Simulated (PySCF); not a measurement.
dichlorodifluoromethane cation (CCl2F2), SMILES FC(Cl)(Cl)F (connectivity only; charge and spin as stated), charge +1, multiplicity 2.

Geometry: B3LYP-D3(BJ)/def2-SVP. The multiplicity is an assumed one; other spin states were not compared.

Method: B3LYP-D3(BJ)/def2-SVP in PySCF.

Frequencies are harmonic and unscaled.

| mode | ν (cm⁻¹) | IR (km/mol) | moving atoms (share of kinetic energy) |
|---|---|---|---|
| 1 | 249 | 0.8 | Cl 76 %, F 19 % |
| 2 | 275 | 0.0 | F 74 %, Cl 26 % |
| 3 | 345 | 0.2 | Cl 67 %, F 26 % |
| 4 | 408 | 2.3 | F 69 %, C 17 %, Cl 14 % |
| 5 | 439 | 0.7 | Cl 58 %, F 41 % |
| 6 | 637 | 19.8 | C 82 %, F 17 % |
| 7 | 681 | 46.0 | F 68 %, C 25 % |
| 8 | 1213 | 416.9 | C 60 %, F 40 % |
| 9 | 1404 | 277.8 | C 71 %, F 29 % |
